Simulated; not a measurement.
## Sensitivity of the G0W0 gap of Bi2Te3 (quintuple layer)

Aim: change settings of a G0W0 run on Bi2Te3 (quintuple layer) and see what moves.

Main program and level: unnamed code; G0W0 on PBE, plane waves, PAW; PAW set soft_1.

## (1) Starting point

The cell holds 5 atoms: 3 Te and 2 Bi. Its edges and angles: a = 4.426 Å, b = 4.426 Å, c = 38.300 Å, α = 90.0°, β = 90.0°, γ = 120.0°. Vacuum lies along c.

The structure was relaxed with PBE. The runs that relaxed it are not among those shown. Spin-orbit coupling is left out unless a step names it. The Coulomb interaction is cut off across the vacuum.

## (2) The base run: 6×6×1 mesh, 359 empty bands, screening to 39 eV, PAW set soft_1 files

Now the one-shot GW correction: screening in the RPA, then the self-energy of the levels asked for. This step takes PAW set soft_1 files.

File input.yaml:

```yaml
crystal:
  lattice:
    - [4.4255494105, 0.0, 0.0]
    - [-2.2127747053, 3.8326382152, 0.0]
    - [0.0, 0.0, 38.3]
  atoms:
    - { symbol: Te, position: [0.0, 0.0, 0.5] }
    - { symbol: Bi, position: [0.3333333333, 0.6666666667, 0.5538264211] }
    - { symbol: Bi, position: [0.6666666667, 0.3333333333, 0.4461735789] }
    - { symbol: Te, position: [0.6666666667, 0.3333333333, 0.5988334388] }
    - { symbol: Te, position: [0.3333333333, 0.6666666667, 0.4011665612] }
  periodic: [true, true, false]
kpoints:
  mp_grid: { grid: [6, 6, 1] }
hamiltonian:
  xc: pbe
  pseudopotentials: { kind: paw, paw: { folder: soft_1 } }
scf:
  occupations: { method: fixed }
gw:
  n_empty_bands: 359
  ecut_chi: 39.0
  qp_bands: [v2, c2]
  qp_kpoints: band_edges
  screening: { model: contour_deformation }
```

The run is started by

```
$ dft run input.yaml --threads 4 --pin off --max-ram 17510MiB --backend cpu --events-out ev --progress --plain --runs-dir out
```

Numbers of over 12 decimals in the logs are rounded to 6 here.

The log of the run:

```text
Engine: dft, aarch64-unknown-linux-gnu
Pseudopotentials: kind: paw
Pseudopotential: Te, paw, valence charge 16, recommended cutoff 420 eV (normal), soft_1/Te.paw
Pseudopotential: Bi, paw, valence charge 15, recommended cutoff 420 eV (normal), soft_1/Bi.paw
Functional definition: PBE
  parameter kappa = 0.804
  parameter beta = 0.066725
  exchange = pbe_x(kappa = kappa, mu = beta*pi^2/3)
  correlation = pbe_c(beta = beta)
Crystal: 5 atoms, lattice volume = 649.627 Å³
Basis set: ecut = 420 eV, 12783 PW (Γ)
Bands: 47, of which v1, the nominal top of the filled ones, is band 39 counted from 1 (38 counted from 0)
Symmetry: 12 space group operations
Space group: P-3m1 (ITA 164), of the structure as read, at distance tolerance 8.7e-5 Å
k-points: 7 of 36
Non-local potential: Te, projectors of the file, l = 0: 2, l = 1: 2, l = 2: 2, l = 3: 1
Non-local potential: Bi, projectors of the file, l = 0: 2, l = 1: 2, l = 2: 2, l = 3: 1
PAW form: soft (Blöchl's): semilocal exchange-correlation on the pseudo side does not see the compensation charge
PAW one-centre angular grid: Te, 590 points (default); XC on 64 Gauss nodes
PAW one-centre angular grid: Bi, 590 points (default); XC on 64 Gauss nodes
Initial density: superposition of atomic densities (neutral atoms: chi_scale 0, normalization atom)
Initial wavefunctions: pseudopotential atomic-orbital guess
Functional: x = pbe(κ = 0.804, μ = 0.219515), c = pbe(β = 0.066725)
iter 1 solved again at ethr=2.25e-3 eV; its pass at ethr=3.10e-3 eV (dr2=1.76e0 eV) is discarded
SCF iter   1: F=—  HF=-45740.150133 eV  |F-HF|=—  |Δ(HF+E_count)|=         —  Δρ=1.02e-2  dr2=1.74e0  ethr=2.25e-3  ⟨swp⟩=1.9  Hψ=1626  notcnv=0  defer=36
preconditioner: auto → Resta (q_TF=auto, 1.916 Å⁻¹)  ε∞=1.8  [insulator: Δε(μ)=1.266 eV  Ē_g=8.563 eV  n_scr=100 (ndim 8)  ℏωp=7.7 eV  f_vac=0.702  ε∞_Penn≈1.8  vacuum switching on, ρ_ref=5.3e-3 e/Å³]
SCF iter   2: F=—  HF=-45739.933353 eV  |F-HF|=—  |Δ(HF+E_count)|=   2.17e-1  Δρ=5.35e-3  dr2=1.52e0  ethr=2.23e-3  ⟨swp⟩=4.0  Hψ=499  notcnv=0  defer=37
SCF iter   3: F=—  HF=-45739.869487 eV  |F-HF|=—  |Δ(HF+E_count)|=   6.39e-2  Δρ=4.25e-3  dr2=8.00e-1  ethr=1.95e-3  ⟨swp⟩=4.0  Hψ=522  notcnv=0  defer=37
SCF iter   4: F=—  HF=-45739.801616 eV  |F-HF|=—  |Δ(HF+E_count)|=   6.79e-2  Δρ=2.31e-3  dr2=1.32e-1  ethr=1.03e-3  ⟨swp⟩=2.1  Hψ=413  notcnv=0  defer=38
SCF iter   5: F=—  HF=-45739.791218 eV  |F-HF|=—  |Δ(HF+E_count)|=   1.04e-2  Δρ=5.72e-4  dr2=5.03e-3  ethr=1.69e-4  ⟨swp⟩=3.0  Hψ=451  notcnv=0  defer=42
SCF iter   6: F=—  HF=-45739.791146 eV  |F-HF|=—  |Δ(HF+E_count)|=   7.15e-5  Δρ=1.15e-4  dr2=1.91e-4  ethr=6.45e-6  ⟨swp⟩=2.6  Hψ=512  notcnv=0  defer=40
[...]
SCF 1 converged in 10 iterations: F = -45739.791201 eV  dr2 = 1.70e-8
[...]
NSCF: frozen V_eff on 7 k-points
G₀W₀ screening: q 1/7
[... further progress lines ...]
SCF converged after 10 iterations
Free energy (F): -45739.791201 eV
Harris-Foulkes:  -45739.791201 eV  (|F-HF|=1.32e-8)
Internal energy: -45739.791201 eV  (E = F + TS)
E sigma→0 (E₀):  -45739.791201 eV
Fermi energy:    -5.477782 eV
--- Per-component energies (eV) ---
  E_band       = -2085.938171
  E_kinetic    = 1017.849537
  E_local      = -214406.140291  (includes V_loc(G=0)·N_el)
  E_nonlocal   = 1014.634193
  E_hartree    = 106313.202211
  E_xc         = -669.831111
  E_vxc        = -566.317223  (∫ρ·V_xc dr)
  E_paw        = -35337.018674  (= ΣΔE_a)
  E_vpaw       = -1772.398851  (= ΣTr[D̂ρ^β])
  E_aug_tail   = 0.000673  (compensation charges beyond the density's cutoff)
  E_ewald      = 96327.512260
  E_smearing   = -0.000000  (= −TS)
  E_closure    = 0.000000  (closes the sum)
  Σ components = -45739.791201   (vs F -45739.791201, Δ=0.00e0)
--- Band table (eV; the first three rows and the last of 7) ---
  k-point 0: bands = [... 35 lower, -6.1894, -5.9178, -5.7186, -5.7186, -4.4856, -3.8528, -3.8528, -3.1047, ... 4 higher]
  k-point 1: bands = [... 35 lower, -6.5911, -5.8037, -5.6630, -5.4778, -4.0212, -3.5127, -3.4393, -2.7671, ... 4 higher]
  k-point 2: bands = [... 35 lower, -6.9379, -6.2808, -5.8528, -5.8149, -3.8835, -3.2043, -3.0312, -2.2653, ... 4 higher]
  k-point 6: bands = [... 35 lower, -7.6001, -6.4674, -5.8173, -5.8173, -3.4476, -2.8642, -2.8642, -1.5924, ... 4 higher]
--- G₀W₀: contour deformation, 7 samples at zero and on the imaginary axis and 2 off it, 36 q-points, 359 empty bands' worth ---
  eigenvalues of the whole cell's RPA ε∞ on this k-mesh (on a slab, of 1 + 4πα/V) = 1.2529, 8.0374, 8.0374; static W/v taken at q = 0 is 0.296291
  gw.qp_kpoints: band_edges: 7 of 7 stored k-points solved, in 1 pass; an edge of the gap read off the rows below is read off those points alone
    ik  band        ε_KS         Σx   Σc(E_QP)       V_xc       Z   E_QP_lin       E_QP  E_QP is
     0    38     -5.7186   -15.1736     1.4564   -13.7004  0.7110    -5.7354    -5.7354  root
     0    39     -5.7186   -15.1736     1.4564   -13.7004  0.7110    -5.7354    -5.7354  root
     0    40     -4.4856    -9.4967    -2.7041   -12.5951  0.7404    -4.0862    -4.0913  root
     0    41     -3.8528   -10.1502    -2.4745   -13.0360  0.7260    -3.4357    -3.4415  root
     1    38     -5.6630   -15.2553     1.4894   -13.7622  0.7104    -5.6667    -5.6667  root
     1    39     -5.4778   -15.0020     1.2456   -13.7976  0.7115    -5.4367    -5.4366  root
     1    40     -4.0212    -9.7757    -2.6573   -12.8466  0.7332    -3.6018    -3.6078  root
     1    41     -3.5127   -10.3143    -2.5952   -13.3551  0.7219    -3.0598    -3.0673  root
[...]
6    38     -5.8173   -14.8437     1.4416   -13.3859  0.7064    -5.8335    -5.8335  root
     6    39     -5.8173   -14.8437     1.4416   -13.3859  0.7064    -5.8335    -5.8335  root
     6    40     -3.4476    -9.1239    -2.8426   -12.3522  0.7242    -3.0564    -3.0620  root
     6    41     -2.8642    -9.9384    -2.9808   -13.3866  0.7099    -2.3869    -2.3967  root
```

Run time: 3.7 min. Hardware: 4 threads of Arm Neoverse V1, shared host; peak memory 3.5 GiB; 14 min of CPU time.

Numbers from this step:

* bands summed: 398
* plane waves in the screening matrix: 339
* q-points in the mesh: 36
* G0W0 gap on the mesh: 1.345 eV
* k of the valence top: 0, 0.1667, 0
* k of the conduction bottom: 0, 0, 0
* starting gap on the mesh: 0.9922 eV
* Z at the valence top: 0.7115
* Z at the conduction bottom: 0.7404
* least direct G0W0 gap on the computed points: 1.644 eV

The gap on the mesh goes from 0.99 eV to 1.35 eV, a correction of +0.35 eV. Between the two edge states, bare exchange in place of the xc potential would open the gap by 4.30 eV, and correlation takes back 3.95 eV.

## (3) Variant: frequency model

Edit input.yaml of step 2 so:

```diff
@@ -24,2 +24,2 @@
   qp_kpoints: band_edges
-  screening: { model: contour_deformation }
+  screening: { model: godby_needs }
```

The log of the run:

```text
[...]
Crystal: 5 atoms, lattice volume = 649.627 Å³
Basis set: ecut = 420 eV, 12783 PW (Γ)
Bands: 47, of which v1, the nominal top of the filled ones, is band 39 counted from 1 (38 counted from 0)
[... 1 set-up line left out ...]
[...]
k-points: 7 of 36
[...]
SCF iter  10: F=-45739.791201 eV  HF=-45739.791201 eV  |F-HF|=1.32e-8  |Δ(HF+E_count)|=   7.24e-8  Δρ=1.09e-6  dr2=1.70e-8  ethr=1.28e-10  ⟨swp⟩=25.3  Hψ=2079  notcnv=0
SCF 1 converged in 10 iterations: F = -45739.791201 eV  dr2 = 1.70e-8
[...]
NSCF: frozen V_eff on 7 k-points
G₀W₀ screening: q 1/7
[... further progress lines ...]
SCF converged after 10 iterations
Free energy (F): -45739.791201 eV
[...]
Internal energy: -45739.791201 eV  (E = F + TS)
E sigma→0 (E₀):  -45739.791201 eV
Fermi energy:    -5.477782 eV
[...]
--- Band table (eV; the first three rows and the last of 7) ---
  k-point 0: bands = [... 35 lower, -6.1894, -5.9178, -5.7186, -5.7186, -4.4856, -3.8528, -3.8528, -3.1047, ... 4 higher]
  k-point 1: bands = [... 35 lower, -6.5911, -5.8037, -5.6630, -5.4778, -4.0212, -3.5127, -3.4393, -2.7671, ... 4 higher]
  k-point 2: bands = [... 35 lower, -6.9379, -6.2808, -5.8528, -5.8149, -3.8835, -3.2043, -3.0312, -2.2653, ... 4 higher]
  k-point 6: bands = [... 35 lower, -7.6001, -6.4674, -5.8173, -5.8173, -3.4476, -2.8642, -2.8642, -1.5924, ... 4 higher]
--- G₀W₀: ω_p = 25.5848 eV, 36 q-points, 359 empty bands' worth ---
[...]
GN-PPA: 2163548/4692249 pairs with Re ω̃² < 0 across q-mesh
[...]
0    38     -5.7186   -15.1736     1.4347   -13.7004  0.7691    -5.7572    -5.7572  root
     0    39     -5.7186   -15.1736     1.4347   -13.7004  0.7691    -5.7572    -5.7572  root
     0    40     -4.4856    -9.4967    -2.7145   -12.5951  0.7868    -4.1004    -4.1017  root
     0    41     -3.8528   -10.1502    -2.4697   -13.0360  0.7783    -3.4353    -3.4367  root
     1    38     -5.6630   -15.2553     1.4716   -13.7622  0.7688    -5.6845    -5.6844  root
     1    39     -5.4778   -15.0020     1.2452   -13.7976  0.7701    -5.4370    -5.4370  root
     1    40     -4.0212    -9.7757    -2.6543   -12.8466  0.7835    -3.6033    -3.6047  root
     1    41     -3.5127   -10.3143    -2.5753   -13.3551  0.7774    -3.0454    -3.0472  root
[...]
6    38     -5.8173   -14.8437     1.4235   -13.3859  0.7690    -5.8516    -5.8516  root
     6    39     -5.8173   -14.8437     1.4235   -13.3859  0.7690    -5.8516    -5.8516  root
     6    40     -3.4476    -9.1239    -2.8377   -12.3522  0.7799    -3.0557    -3.0570  root
     6    41     -2.8642    -9.9384    -2.9272   -13.3866  0.7785    -2.3409    -2.3431  root
```

Elapsed: 3.9 min, on 4 threads; peak memory 3.5 GiB.

The G0W0 gap on the mesh is 1.335 eV.

Against the base:

| setting | base | variant |
| --- | --- | --- |
| frequency model | contour deformation | plasmon pole |

| quantity | variant | base |
| --- | --- | --- |
| starting gap on the mesh | 0.992 | 0.992 |
| G0W0 gap on the mesh | 1.335 | 1.345 |
| least direct G0W0 gap on the computed points | 1.655 | 1.644 |
| Z at the valence top | 0.770 | 0.711 |
| Z at the conduction bottom | 0.787 | 0.740 |

## (4) Outcome

- base: 1.35 eV, 3.7 min
- frequency model: 1.34 eV, 3.9 min

What this shows: Frequency model: the gap moves by −0.01 eV. All runs here use a coarse mesh and modest cutoffs; they test settings and are not final values. Mesh or cutoff lie under what a gap needs, so these runs test behaviour and cost; their gaps are not to be quoted. Where an edge is built on 6p states of lead, bismuth or thallium, scalar-relativistic gaps usually stand too wide, by a few tenths to over one eV. The mesh in the plane is coarse for a sheet; gap and any exciton binding can still move on denser ones. The many-body steps are scalar-relativistic: spin-orbit coupling is not in them.

[Paths, hosts, dates, memory and timing lines, banners, echoed tables and standing remarks are left out of the program output.]

[Logs are printed without paths, hosts, clocks, repeated set-up lines and the standing remarks that a program may print on its own settings, such as how far it seeks lower states.]

[Runs of the session that timed out or met a known fault of the program may be left out.]

[Cells called generated may have been cut or substituted from an entry of the Crystallography Open Database or the Materials Project.]

[Hosts, paths, dates, database ids (printed as entryN), source tags and the programs' standing remarks are cut or masked in the printed files.]
